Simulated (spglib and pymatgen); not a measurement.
```
CELL_PARAMETERS angstrom
      5.08318     0.00000     0.00000
     -2.54159     4.40216     0.00000
      0.00000     0.00000     9.74956
ATOMIC_POSITIONS crystal
  Li 0.33333 0.66667 0.25000
  Li 0.66667 0.33333 0.75000
  Ca 0.00000 0.00000 0.00000
  Ca 0.00000 0.00000 0.50000
  Al 0.66667 0.33333 0.25000
  Al 0.33333 0.66667 0.75000
  F  0.37582 0.03132 0.14313
  F  0.62418 0.96868 0.85687
  F  0.96868 0.34451 0.14313
  F  0.03132 0.65549 0.85687
  F  0.65549 0.62418 0.14313
  F  0.34451 0.37582 0.85687
  F  0.96868 0.62418 0.35687
  F  0.03132 0.37582 0.64313
  F  0.65549 0.03132 0.35687
  F  0.34451 0.96868 0.64313
  F  0.37582 0.34451 0.35687
  F  0.62418 0.65549 0.64313
```

Compute the reciprocal basis b1, b2, b3 (a_i·b_j = 2π δ_ij).

rows in 1/Å:
```
1.2361  0.7136  0.0000
0.0000  1.4273  0.0000
0.0000  0.0000  0.6445
```

Zone volume 1.137 Å⁻³.

Reduce the Γ-centred 5×5×3 Monkhorst–Pack mesh by symmetry and time reversal: how many points are left?

12 of 75.

The structure is the DFT-relaxed one (GGA, GGA+U or r2SCAN) of Materials Project entry mp-6134. By spglib and pymatgen, symprec 0.01 Å.
